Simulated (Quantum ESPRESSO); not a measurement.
TlAsF6, space group R-3 (No. 148):

```
TlAsF6
1.0
    3.72073     2.14816     2.48272
   -3.72073     2.14816     2.48272
    0.00000    -4.29632     2.48272
Tl As F
1 1 6
Cartesian
  0.00000   0.00000   0.00000
  0.00000   0.00000   3.72408
 -0.32299   1.34194   4.74570
  0.32299  -1.34194   2.70247
 -1.00066  -0.95068   4.74570
  1.00066   0.95068   2.70247
  1.32364  -0.39125   4.74570
 -1.32364   0.39125   2.70247
```
The cell was made here from a computed Materials Project entry: F3 and its equivalents moved by 0.04 Å along (0.43, -0.90, 0.06), space group kept. The parent is TlAsF6 in R-3; whether this form has been observed was not checked. Stability against distortions was not tested.

```csv
site,Wyckoff letter,site symmetry
Tl,a,-3
As,b,-3
F,f,1
```

Cores are frozen. Against all-electron runs on small test molecules, this scheme's |Vzz| missed by −8 % on As, −6 to +4 % (−29 % in KF) on F. Tl had no test against all-electron runs. Spin–orbit coupling is left out, a limit on Tl.

### Question
Where does symmetry force the field gradient to vanish or to be axial, and what does the PAW reconstruction of the field gradient on a scalar-relativistic PBE ground state (a modified build of Quantum ESPRESSO, JTH datasets) give?

### Answer
```json
[
 {"site": "Tl", "by symmetry": "axial, η = 0 (an axis of order 3 or more)", "Vzz (a.u.)": "-0.111", "η_Q": "0.00"},
 {"site": "As", "by symmetry": "axial, η = 0 (an axis of order 3 or more)", "Vzz (a.u.)": "-0.109", "η_Q": "0.00"},
 {"site": "F", "by symmetry": "η is free", "Vzz (a.u.)": "1.954", "η_Q": "0.09"}
]
```
